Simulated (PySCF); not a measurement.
Gas-phase reaction: 3 SiCl₄ + 3 O + Si₃O₃ = 6 SiOCl₂

Computed with PySCF (xtb for GFN2) and rigid-rotor harmonic-oscillator thermochemistry at 1 bar. † marks an energy on the PBE0/def2-TZVP geometry and frequencies; other levels use their own. MP2 and CCSD(T) freeze the core. Open shells (unrestricted): O (multiplicity 3, electronic degeneracy 9); the rest are closed-shell singlets. GFN2 has no spin-polarisation term. Spin-orbit splitting is ignored; it lowers the true energy and changes the entropy of O. B3LYP is the form with VWN-RPA correlation. Si₃O₃, SiOCl₂: computed as isolated molecules; such fragments, hydroxides, amides, oligomers or adducts are transient or little studied in the gas. MP2 isn't extrapolated to the basis-set limit; its ΔH°(298 K) is -675.2 kJ in def2-SVP and -853.7 kJ in def2-TZVPP. CCSD(T) isn't extrapolated to the basis-set limit; its ΔH°(298 K) is -514.2 kJ in def2-SVP and -688.8 kJ in def2-TZVPP. The harmonic model lacks anharmonicity and excited electronic states, which grow with temperature; levels with a mode under 35 cm⁻¹ are left out. Soft modes under 120 cm⁻¹ make the harmonic entropy rough for Si₃O₃.

```
level               ΔE electronic, kJ  ΔH°(298 K), kJ  ΔS°(298 K), J/K  ΔG°(1400 K), kJ
------------------  -----------------  --------------  ---------------  ---------------
B3LYP/def2-TZVP†                 -785            -774               -2             -734
CCSD(T)/def2-SVP†                -526            -514               -2             -474
GFN2-xTB                        -2679           -2660              -16            -2594
MP2/def2-SVP†                    -687            -675               -2             -635
r2SCAN/def2-TZVP†                -827            -816               -2             -776
ωB97M-V/def2-TZVP†               -700            -689               -2             -649
```
ΔH° is lowest at GFN2-xTB and highest at CCSD(T)/def2-SVP†. No reference value is set beside these.
